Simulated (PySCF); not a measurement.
Gas-phase reaction: 2 H2 + 6 SiHF2 → 4 SiHF3 + Si2H6

Computed with PySCF and rigid-rotor harmonic-oscillator thermochemistry at 1 bar. † marks an energy on the PBE0/def2-TZVP geometry and frequencies; other levels use their own. MP2 freezes the core. Open shells (unrestricted): SiHF2 (multiplicity 2); the rest are closed-shell singlets. SiHF2: computed as isolated molecules; such fragments, hydroxides, amides, oligomers or adducts are transient or little studied in the gas. MP2 isn't extrapolated to the basis-set limit.

```
level               ΔH°(298 K), kJ
------------------  --------------
BLYP/def2-TZVP†              -1040
HF/def2-TZVP†                 -991
MP2/def2-TZVPP†                  ?
PBE/def2-TZVP†                   ?
PBE0/def2-QZVP†              -1121
PBE0/def2-SVP†               -1152
PBE0/def2-TZVP                   ?
r2SCAN/def2-TZVP†                ?
ωB97M-V/def2-TZVP†           -1209
```

**Question.** Complete the blanks.

**Answer.** 
- MP2/def2-TZVPP†, ΔH°(298 K), kJ: -1185
- PBE/def2-TZVP†, ΔH°(298 K), kJ: -1074
- PBE0/def2-TZVP, ΔH°(298 K), kJ: -1127
- r2SCAN/def2-TZVP†, ΔH°(298 K), kJ: -1104
